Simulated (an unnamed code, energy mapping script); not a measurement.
# MnCuSe2: exchange couplings from total energies, part 2 of 2

Wanted: the magnetic order of MnCuSe2, its couplings and an estimate of its ordering temperature, by PBE+U (6/4 eV).

PBE with U = 6 eV on Cu d and U = 4 eV on Mn d, ortho-atomic projectors; plane waves, U on orthogonalised atomic orbitals unless named otherwise, collinear spin, no spin–orbit coupling.

So far. Step 4 (Parallel start in cell A (8 atoms)): The run ends ferromagnetic.

### 5. Run 2 (compensated +−; cell A, 8 atoms)

This order reverses 4 of the 6 neighbours at 3.87 Å, counted for an average magnetic atom.

Contents of input.yaml:

```yaml
crystal:
  lattice:
    - [-3.87375728, 0.0, 0.0]
    - [0.0, 6.709544424, 1.66e-07]
    - [1.93687864, -1.118257221, -7.385246061]
  atoms:
    - { symbol: Mn, position: [0.25, 0.75, 0.5], spin: 4.5 }
    - { symbol: Mn, position: [0.75, 0.25, 0.5], spin: -4.5 }
    - { symbol: Cu, position: [0.0, 0.0, 0.0] }
    - { symbol: Cu, position: [0.5, 0.5, 0.0] }
    - { symbol: Se, position: [0.845239, 0.948413, 0.690478] }
    - { symbol: Se, position: [0.345239, 0.448413, 0.690478] }
    - { symbol: Se, position: [0.654761, 0.551587, 0.309522] }
    - { symbol: Se, position: [0.154761, 0.051587, 0.309522] }
magnetization:
  spin_polarized: true
kpoints:
  mp_grid: { grid: [7, 4, 7] }
hamiltonian:
  xc: pbe
  hubbard:
    sites:
      - { species: Cu, l: d, u_eff: 6.0 }
      - { species: Mn, l: d, u_eff: 4.0 }
      - { site: 0, l: d, u_eff: 4.0, starting_ns: [{ spin: up, occupation_matrix: mn1_major }, { spin: down, occupation_matrix: mn1_minor }] }
      - { site: 1, l: d, u_eff: 4.0, starting_ns: [{ spin: up, occupation_matrix: mn1_minor }, { spin: down, occupation_matrix: mn1_major }] }
      - { site: 2, l: d, u_eff: 6.0, starting_ns: [{ spin: up, occupation_matrix: cu2_major }, { spin: down, occupation_matrix: cu2_minor }] }
      - { site: 3, l: d, u_eff: 6.0, starting_ns: [{ spin: up, occupation_matrix: cu2_major }, { spin: down, occupation_matrix: cu2_minor }] }
    projectors: ortho-atomic
    occupation_matrices:
      mn1_major:
        matrix:
          - [0.997, 0.0, 0.0, 0.0, 0.0]
          - [0.0, 0.963, 0.0, 0.0, -0.022]
          - [0.0, 0.0, 0.963, -0.022, 0.0]
          - [0.0, 0.0, -0.022, 0.981, 0.0]
          - [0.0, -0.022, 0.0, 0.0, 0.981]
      mn1_minor:
        matrix:
          - [0.021, 0.0, 0.0, 0.0, 0.0]
          - [0.0, 0.126, 0.0, 0.0, 0.067]
          - [0.0, 0.0, 0.126, 0.067, 0.0]
          - [0.0, 0.0, 0.067, 0.077, 0.0]
          - [0.0, 0.067, 0.0, 0.0, 0.077]
      cu2_major:
        matrix:
          - [0.967, 0.0, 0.0, 0.0, 0.0]
          - [0.0, 0.994, 0.0, 0.0, 0.0]
          - [0.0, 0.0, 0.994, 0.0, 0.0]
          - [0.0, 0.0, 0.0, 0.999, 0.0]
          - [0.0, 0.0, 0.0, 0.0, 0.999]
      cu2_minor:
        matrix:
          - [0.966, 0.0, 0.0, 0.0, 0.0]
          - [0.0, 0.984, 0.0, 0.0, 0.0]
          - [0.0, 0.0, 0.984, 0.0, 0.0]
          - [0.0, 0.0, 0.0, 0.999, 0.0]
          - [0.0, 0.0, 0.0, 0.0, 0.999]
scf:
  occupations: { method: fermi_dirac, width: 0.05 }
output:
  eigenvalues: true
  write_density: true
  write_potential: true
  elf: true
  volumetric_format: npy
```

The run is started by

```bash
$ dft run input.yaml --threads 4 --pin off --max-ram 8192MiB --backend cpu --events-out ev --progress --plain --runs-dir out
```

Numbers of over 12 decimals in the logs are rounded to 6 here.

Output:

```text
Warning: crystal.symmetry: narrowed to the stabiliser of the occupation matrices — unitary ops 4 → 4, anti-unitary 4 → 0; lowered by the specified shells (site 2, l: d), (site 3, l: d); largest admitted image defect 4.4e-16, smallest excluded 1.0e-2 — at a splitting's scale: the group the occupation matrices' own texture admits
[...]
Crystal: 8 atoms, lattice volume = 191.951 Å³
Basis set: ecut = 420 eV, 3761 PW (Γ)
Bands: 85, of which v1, the nominal top of the filled ones, is band 66 counted from 1 (65 counted from 0)
Symmetry: 4 space group operations
[...]
k-points: 60 of 196
[...]
Starting moments: Σ|m| = 9 μB on 2 of 8 sites
Starting magnetic order: antiferromagnet; a translation exchanges its spin sublattices: spin-degenerate at every k-point
[...]
SCF iter   1: F=—  HF=-42934.377385 eV  |F-HF|=—  |Δ(HF+E_count)|=         —  Δρ=1.90e-1 (↑1.90e-1 ↓1.90e-1)  dr2=2.81e2  dr2_m=1.90e1  M=0.013 μB ∫|m|=3.247 μB  β_m=0.30  ethr=3.10e-3  ⟨swp⟩=5.5  Hψ=35240  notcnv=0  defer=212
[...]
SCF iter  17: F=-42922.409901 eV  HF=-42922.409901 eV  |F-HF|=5.92e-8  |Δ(HF+E_count)|=   1.16e-7  Δρ=1.85e-6 (↑1.85e-6 ↓1.80e-6)  dr2=3.10e-8  dr2_m=7.06e-10  M=0.000 μB ∫|m|=9.758 μB  ethr=7.58e-11  ⟨swp⟩=10.3  Hψ=39631  notcnv=0
SCF 1 converged in 17 iterations: F = -42922.409901 eV  dr2 = 3.10e-8
[...]
SCF converged after 17 iterations
Magnetization: 0.0000 μB (66.0000 up, 66.0000 down)
Absolute magnetization: 9.7674 μB (∫|ρ↑−ρ↓|, with the PAW one-centre terms)
[...]
Per-site moments (μB) at R_I (Å): [(4.256977, 1.089881), (-4.256976, 1.089881), (6.00568621470184e-8, 0.942932), (6.005686180475637e-8, 0.942932), (-0.031117, 0.942932), (0.031117, 0.942932), (-0.031117, 0.942932), (0.031117, 0.942932)]
Free energy (F): -42922.409901 eV
[...]
Internal energy: -42922.376944 eV  (E = F + TS)
E sigma→0 (E₀):  -42922.393422 eV
Entropy (-TS):   -0.032957 eV (-4.120 meV/atom)
Fermi energy:    7.109159 eV
[...]
--- Specified on-site occupations, and those of the state reported ---
  electrons in the specified blocks: 30.3940 specified, 30.3936 found
[...]
--- Band table (eV; the first three rows and the last of 120) ---
  k-point 0 ↑: bands = [... 62 lower, 5.8620, 6.8586, 6.8612, 7.4298, 7.5941, 9.0783, 9.6048, 9.9319, ... 15 higher]
  k-point 1 ↑: bands = [... 62 lower, 5.9082, 6.9055, 6.9168, 7.3915, 7.6158, 9.4272, 9.6326, 9.9560, ... 15 higher]
  k-point 2 ↑: bands = [... 62 lower, 5.9213, 7.0005, 7.0560, 7.2870, 7.6517, 9.7594, 9.9457, 10.2917, ... 15 higher]
  k-point 59 ↓: bands = [... 62 lower, 5.5651, 5.6540, 5.6864, 6.7782, 7.4937, 9.7700, 10.1037, 10.1607, ... 15 higher]
Occupation matrices written to <dir>
```

The job ended after 66 s (4 threads of Arm Neoverse V1, shared host; peak memory 1.8 GiB; 4.3 min of CPU time).

Spin moment in the sphere by atom:

| atom | spin moment in the sphere (μB) |
| --- | --- |
| Mn1 | 4.26 |
| Mn2 | -4.26 |
| Cu3 | 0.00 |
| Cu4 | 0.00 |
| Se5 | -0.03 |
| Se6 | 0.03 |
| Se7 | -0.03 |
| Se8 | 0.03 |

The run ends antiferromagnetic, 106.82 meV a magnetic atom above the parallel order of its cell (energies taken at zero occupation width, not the printed F).

Spin density in the ab plane at fractional z = 0.000, with atoms of Cu within 0.2 Å of it.

Ten even steps from '_' (-2.45 × 1e-3 e/Å³) to '@' (2.45 × 1e-3 e/Å³), each cell a mean:
```
@@##++==================++%%
##**====================++**
====------==========----====
----------------------------
----------------------------
----------------------------
----------------------------
----------------------------
======------====--------====
============++**++==========
==========++%%@@##++========
========++++****++++========
++++++++++==..__::==++++++++
++++++++++==--::--++++++++++
++++++****++++++++******++++
****************************
****************************
****************************
****************************
****************************
++********++++++++++******++
--==++++++++++++++++++++++==
__::==++++++++++++++++++==..
--====++++++++++++++++====--
```
Columns run along a (3.9 Å), rows up along b (6.7 Å). Atoms in or near the plane, at fractional coordinates: Cu at (0.00, 0.00), Cu at (0.50, 0.50).

ELF in the ab plane at fractional z = 0.000, with atoms of Cu within 0.2 Å of it. It is the smooth field of the valence electrons, not physical close to the nuclei.

Ten even steps from '0' (0.02) to '9' (0.88), each cell a mean:
```
85211100011236
43211000011123
22111000001112
11110000000111
11100000000011
00000000000000
00000011100000
00001111111000
00011111111100
00111223221100
00112357421110
00112489732110
00112368521110
00111234321100
00011122211100
00001111111000
00000111110000
00000000000000
11000000000001
11110000000111
11111000001111
32211000011122
74211100011235
97321100011248
```
Columns run along a (3.9 Å), rows up along b (6.7 Å). Atoms in or near the plane, at fractional coordinates: Cu at (0.00, 0.00), Cu at (0.50, 0.50).

### 6. From energies to couplings

Each energy difference is a sum of couplings weighted by the pairs that the order reverses. A few near shells are fitted to the differences by least squares. Energies are those extrapolated to zero occupation width, not the free energies F.

The orders that converged (zero: parallel moments in the same cell):

| order | atoms | energy (meV a magnetic atom) | moments (μB) | moments kept as typed | opposed neighbours at 3.87 Å |
| --- | --- | --- | --- | --- | --- |
| parallel | 8 | 0.00 | 4.28 | yes | 0 |
| compensated +− | 8 | 106.82 | 4.26 | yes | 4 |

Couplings from the energies, with E = −Σ J e·e over ordered pairs:

| pair | distance (Å) | neighbours | J (meV) |
| --- | --- | --- | --- |
| Mn–Mn | 3.87 | 6 | 13.4 |

These orders cannot tell some unfitted shells from fitted ones: the value at 3.87 Å holds J(3.87) + J(6.71); other unfitted shells add to the values wholly or in part. No temperature is drawn.

Limits of this fit: one energy difference fixes this value, which holds the part of every shell that the order reverses.

### 7. Results

| Property | Result |
| --- | --- |
| lowest order tried | parallel |
| largest fitted value (a combination of shells), Mn–Mn at 3.87 Å | 13.4 meV |

What this shows: Of the orders tried, MnCuSe2 prefers parallel moments under PBE+U (6/4 eV). How the layers stack magnetically is not fixed by these couplings. The largest fitted value is 13 meV, at 3.87 Å. It is a combination of shells that these orders cannot split, so neither its size nor its sign can be laid on that pair alone. The orders also reverse pairs at 6.71 and 7.72 Å, which are not fitted, so the fitted values hold their part too. 1 energy difference fixes 1 coupling with none to spare, so the fit tests nothing. In the fitted orders moments change by up to 0.48 % against the parallel run of the same cell, so their size stays put. Every order is gapless on its mesh at this level. In a metal exchange reaches farther, and a short model of fixed moments is less apt; where the compound is in fact an insulator, these couplings come from a wrongly metallic state. With a near shell that the orders cannot separate, no temperature is given.

[Logs and program files are shortened in this print: banners, set-up blocks, solver, clock and traceback lines can be left out without a mark of their own.]

[Logs are printed without paths, hosts, clocks, repeated set-up lines and the standing remarks that a program may print on its own settings, such as how far it seeks lower states.]

[Hosts, paths, dates, database ids (printed as entryN), source tags and the programs' standing remarks are cut or masked in the printed files.]

[Where a cell is said to come from a database of computed structures, the database is the Materials Project.]
